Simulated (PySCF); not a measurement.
Gas-phase reaction: 2 BS + 6 H → B2H6 + S2

Computed with PySCF and rigid-rotor harmonic-oscillator thermochemistry at 1 bar. † marks an energy on the PBE0/def2-TZVP geometry and frequencies. CCSD(T) freezes the core. Open shells (unrestricted): BS (multiplicity 2), H (multiplicity 2), S2 (multiplicity 3); the rest are closed-shell singlets. B3LYP is the form with VWN-RPA correlation. CCSD(T) isn't extrapolated to the basis-set limit; its ΔH°(298 K) is -1595.6 kJ in def2-SVP and -1696.2 kJ in def2-TZVPP. The harmonic model lacks anharmonicity and excited electronic states, which grow with temperature; levels with a mode under 35 cm⁻¹ are left out. Warning, large T1 diagnostic: BS (CCSD(T)/def2-SVP†, CCSD(T)/def2-TZVPP†). Warning, spin contamination: BS (CCSD(T)/def2-SVP†, CCSD(T)/def2-TZVPP†, HF/def2-TZVP†).

ΔH° and ΔS° at 298 K: B3LYP/def2-TZVP† -1742 kJ, -660 J/K; CCSD(T)/def2-SVP† -1596 kJ, -660 J/K; CCSD(T)/def2-TZVPP† -1696 kJ, -660 J/K; HF/def2-TZVP† -1329 kJ, -660 J/K; M06-2X/def2-TZVP† -1707 kJ, -660 J/K.

Task: With the heat capacities included, give log10 K (1 bar) at 800, 1000, 1200, 1400, 2500 K from B3LYP/def2-TZVP†, CCSD(T)/def2-SVP†, CCSD(T)/def2-TZVPP†, HF/def2-TZVP†, M06-2X/def2-TZVP†.

Result: 
```
T (K)  B3LYP/def2-TZVP†  CCSD(T)/def2-SVP†  CCSD(T)/def2-TZVPP†  HF/def2-TZVP†  M06-2X/def2-TZVP†
-----  ----------------  -----------------  -------------------  -------------  -----------------
800                77.8               68.2                 74.8           50.9               75.5
1000               54.6               47.0                 52.2           33.0               52.8
1200               39.1               32.7                 37.1           21.1               37.5
1400               28.0               22.5                 26.3           12.6               26.7
2500               -1.4               -4.4                 -2.3          -10.0               -2.1
```
